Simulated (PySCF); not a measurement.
C₅H₇N.

```xyz
13

C     -2.2798     0.6274     0.5402
C     -1.2667    -0.4227     0.0622
C     -0.3614     0.1044    -1.0062
C      0.9788     0.2110    -0.9349
C      1.7384    -0.1944     0.2082
N      2.3636    -0.5191     1.1321
H     -1.7683     1.4916     0.9916
H     -2.8978     0.9993    -0.2933
H     -2.9565     0.1994     1.2954
H     -0.6719    -0.7939     0.9112
H     -1.8150    -1.2912    -0.3469
H     -0.8426     0.4534    -1.9276
H      1.5511     0.6216    -1.7717
```
Charge 0, spin multiplicity 1.

Geometry: B3LYP-D3(BJ)/def2-SVP. Other conformers were not sampled.

Level of theory: PBE/pcSseg-1 (PySCF). Non-relativistic, no solvent.

Computed absolute GIAO shielding of each atom: isotropic value and principal components (ppm):
```
atom  σ(iso)     σ11     σ22    σ33   span
----  ------  ------  ------  -----  -----
C1     164.2   154.8   157.2  180.5   25.8
C2     147.8   130.3   153.4  159.7   29.4
C3      15.0  -116.5    14.0  147.5  264.0
C4      75.6   -18.0   100.0  144.7  162.7
C5      61.2   -50.7   -49.3  283.5  334.2
N6     -64.0  -220.0  -189.0  217.1  437.1
H7      30.2    26.2    28.9   35.6    9.4
H8      30.1    26.4    28.2   35.8    9.3
H9      29.8    25.9    27.3   36.3   10.4
H10     28.3    24.5    28.0   32.6    8.1
H11     29.0    24.9    27.5   34.6    9.7
H12     24.8    21.7    24.5   28.1    6.4
H13     26.0    22.9    26.3   28.8    5.9
```
